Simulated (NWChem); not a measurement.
Isomers of C2H4BNO2, each optimised at PBE0/def2-SVP with NWChem, gas phase unless a solvent is named. Flexible species stand in one conformer each, which need not be the lowest. Pople sets run with spherical d functions. Relative energies count from the lowest isomer at each level and are electronic, without zero-point energy, on those geometries. Shieldings are non-relativistic GIAO values without spin-orbit effects.

A: OB1COC=N1
B: CB(O)N=C=O
C: NB1OC=CO1

| quantity | A | B | C |
|---|---|---|---|
| relative energy, PBE/def2-TZVP (kcal/mol) | 31.7 | 0.0 | 4.3 |
| relative energy, B3LYP/def2-TZVP (kcal/mol) | 34.3 | 0.0 | 4.8 |
| relative energy, CAM-B3LYP/def2-TZVP (kcal/mol) | 31.4 | 0.0 | 0.7 |
| relative energy, LDA (Slater exchange, VWN5)/def2-TZVP (kcal/mol) | 31.3 | 6.0 | 0.0 |
| 11B shift against boron trifluoride, B3LYP/6-31G* (ppm) | 32.9 | 18.5 | 11.8 |
